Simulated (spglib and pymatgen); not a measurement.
# KCdF3 structure problem

Space group Pnma (No. 62); a = 6.1811 Å, b = 8.6414 Å, c = 6.0821 Å, α = β = γ = 90.00°

| atom | site | symmetry | x | y | z |
|---|---|---|---|---|---|
| K | 4c | .m. | 0.0435 | 0.2500 | 0.9900 |
| Cd | 4b | -1 | 0.0000 | 0.0000 | 0.5000 |
| F | 8d | 1 | 0.2071 | 0.5428 | 0.2054 |
| F | 4c | .m. | 0.4732 | 0.2500 | 0.0816 |

Problem. List the strongest reflections for Fe Kα radiation (λ = 1.93735 Å).

Solution. Simulated powder pattern, Fe Kα, λ = 1.93735 Å (kinematic, ideal powder, no thermal factors, no anomalous dispersion; the 30 strongest lines at most, above 1 %, up to 2θ = 90°):

```
2θ (°)  d (Å)  I/Imax (%)    hkl
------  -----  ----------  -----
25.82   4.335          54  (101)
25.91   4.321          26  (020)
36.53   3.091          26  (200)
36.91   3.060         100  (121)
37.15   3.041          24  (002)
43.69   2.603         2.1  (031)
43.71   2.602         1.9  (112)
45.33   2.514         1.6  (220)
45.85   2.487         1.9  (022)
53.09   2.168          34  (202)
53.28   2.160          18  (040)
59.52   1.951         8.5  (301)
60.00   1.937          13  (222)
60.13   1.934          12  (141)
60.38   1.926         5.0  (103)
61.18   1.904         1.9  (311)
66.00   1.778          19  (321)
66.33   1.771          12  (240)
66.74   1.761          11  (042)
66.81   1.759          25  (123)
77.64   1.545         4.3  (400)
78.55   1.530          18  (242)
79.15   1.521         3.9  (004)
83.48   1.455         2.7  (420)
83.97   1.448         6.1  (341)
84.18   1.445         1.5  (303)
84.71   1.438         3.8  (143)
84.97   1.434         2.6  (024)
89.36   1.378         3.8  (402)
89.95   1.370         7.5  (323)
```

Coordinates from mp-9628 of the Materials Project (computed, not measured). By spglib and pymatgen, symprec 0.01 Å.
